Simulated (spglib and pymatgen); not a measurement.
**HoInPt4 in F-43m**

Space group F-43m (No. 216); a = b = c = 7.646 Å, α = β = γ = 90.00°

```tsv
atom	site	symmetry	x	y	z
Ho	4d	-43m	0.7500	0.7500	0.7500
In	4a	-43m	0.0000	0.0000	0.0000
Pt	16e	.3m	0.3747	0.3747	0.3747
```

Q: Describe the stacking of atomic layers parallel to (001) and the surface mesh of an ideal cut.

A: Surface mesh 5.407 Å × 5.407 Å, angle 90.0°, area 29.23 Å². The stacking repeats (up to a lateral shift) every 3.823 Å. Layers (atoms within 0.1 Å grouped), per mesh:

```tsv
layer	height (Å)	atoms	gap to next (Å)
1	0.00	In	0.96
2	0.96	Pt2	0.95
3	1.91	Ho	0.95
4	2.86	Pt2	0.96
```

The structure is the DFT-relaxed one (GGA, GGA+U or r2SCAN) of Materials Project entry mp-1025022. By spglib and pymatgen, symprec 0.01 Å.
